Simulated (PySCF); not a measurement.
Gas-phase reaction: GaCl + Cl₂ + 2 GaH₃ ⇌ 3 GaH₂Cl

Method: PySCF energies (xtb for GFN2) plus ideal-gas RRHO corrections (1 bar). † marks an energy on the PBE0/def2-TZVP geometry and frequencies; other levels use their own. CCSD(T) freezes the core. All species are closed-shell singlets. Ga: all electrons, no relativistic terms. GaH₃, GaH₂Cl: computed as isolated molecules; such fragments, hydroxides, amides, oligomers or adducts are transient or little studied in the gas. CCSD(T) isn't extrapolated to the basis-set limit; its ΔH°(298 K) is -449.4 kJ in def2-SVP and -433.6 kJ in def2-TZVPP. The harmonic model lacks anharmonicity and excited electronic states, which grow with temperature; levels with a mode under 35 cm⁻¹ are left out.

ΔH° and ΔS° at 298 K: BLYP/def2-TZVP† -358 kJ, -106 J/K; CCSD(T)/def2-SVP† -449 kJ, -106 J/K; GFN2-xTB -409 kJ, -104 J/K.

Question: With the heat capacities included, give log10 K (1 bar) at 600, 1000, 1400, 1800, 2000 K from BLYP/def2-TZVP†, CCSD(T)/def2-SVP†, GFN2-xTB.

Answer: 
| T (K) | BLYP/def2-TZVP† | CCSD(T)/def2-SVP† | GFN2-xTB |
|---|---|---|---|
| 600 | 25.7 | 33.6 | 30.3 |
| 1000 | 13.3 | 18.1 | 16.1 |
| 1400 | 8.0 | 11.4 | 10.1 |
| 1800 | 5.1 | 7.8 | 6.8 |
| 2000 | 4.1 | 6.5 | 5.6 |
